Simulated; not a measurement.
# By hand: formation energy of BeTe (wurtzite, P6₃mc) from the elements

This concerns the formation energy of BeTe (wurtzite, P6₃mc) from the elements. Reaction: Te (P3₁21) + Be (hcp) → BeTe (wurtzite). The sign is products less reactants. The value is per atom of the solid.

BeTe (wurtzite, P6₃mc), 4 atoms in the cell, strained: lattice held at the given values; this is a cell whose start was taken from, or built on, an entry of a structure database, and that this text hasn't matched to a measured one. Conventional cell: a = b = 3.997 Å, c = 6.587 Å, α = β = 90.00°, γ = 120.00°.

The program with PAW potentials; structures come from PBE+D3(BJ) relaxations, nuclei static, no net charge. The program runs with its default PAW set. Other levels take these structures. The lattices are those relaxed with PBE+D3(BJ) or held as stated, so at other levels the solids can be strained, which adds to the spread. A dispersion term (D3(BJ), or D4 for r2SCAN) was computed beside these levels and is taken off wherever the name lacks it. The PAW files were made for PBE and serve at the other functionals too. Space groups of crystals are read within 0.01 Å. The runs are scalar-relativistic, without spin-orbit coupling.

Total energies of the cells in eV, at zero smearing width. They compare only within one column; the weights balance every element.

```csv
cell,atoms,weight,r2SCAN,PBEsol
BeTe (wurtzite),4,+3/2,-14178.15304,-13985.09527
Te (P3₁21),3,−1,-20984.36410,-20704.53799
Be (hcp),2,−3/2,-186.65115,-180.68440
```

r2SCAN: 3/2 × (-14178.15304) − (-20984.36410) − 3/2 × (-186.65115) = -2.889 eV; dividing by 6 atoms gives -0.48 eV/atom.

PBEsol: 3/2 × (-13985.09527) − (-20704.53799) − 3/2 × (-180.68440) = -2.078 eV; dividing by 6 atoms gives -0.35 eV/atom.

What follows from the r2SCAN value: A formula unit of BeTe has 2 atoms, so it forms with -0.4815 × 2 = -0.963 eV, or -92.9 kJ/mol at 96.485 kJ/mol per eV.
